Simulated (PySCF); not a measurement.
Gas-phase reaction: 2 SiOCl2 = SiO2 + Si + 4 Cl

Method: PySCF energies plus ideal-gas RRHO corrections (1 bar). † marks an energy on the PBE0/def2-TZVP geometry and frequencies; other levels use their own. CCSD(T) freezes the core. Open shells (unrestricted): Si (multiplicity 3, electronic degeneracy 9), Cl (multiplicity 2, electronic degeneracy 6); the rest are closed-shell singlets. Spin-orbit splitting is ignored; it lowers the true energy and changes the entropy of Si, Cl. B3LYP is the form with VWN-RPA correlation. SiOCl2: computed as isolated molecules; such fragments, hydroxides, amides, oligomers or adducts are transient or little studied in the gas. CCSD(T) isn't extrapolated to the basis-set limit; its ΔH°(298 K) is 1387.5 kJ in def2-SVP and 1517.3 kJ in def2-TZVPP. The harmonic model lacks anharmonicity and excited electronic states, which grow with temperature; levels with a mode under 35 cm⁻¹ are left out. Warning, large T1 diagnostic: SiO2 (CCSD(T)/def2-TZVPP†).

```tsv
level	ΔE electronic, kJ	ΔH°(298 K), kJ	ΔS°(298 K), J/K	ΔG°(1200 K), kJ
B3LYP/def2-TZVP†	1515	1508	470	937
CCSD(T)/def2-TZVPP†	1524	1517	470	946
HF/def2-TZVP†	1176	1169	470	598
M06-2X/def2-TZVP†	1602	1595	470	1023
PBE/def2-SVP	1580	1573	466	1008
PBE/def2-TZVP†	1608	1600	470	1029
PBE0/def2-SVP†	1544	1537	470	966
LDA/def2-TZVP†	1846	1839	470	1268
ωB97M-V/def2-TZVP†	1614	1607	470	1036
ωB97X-V/def2-TZVP†	1606	1599	470	1028
```
ΔH° is lowest at HF/def2-TZVP† and highest at LDA/def2-TZVP†. No reference value is set beside these.
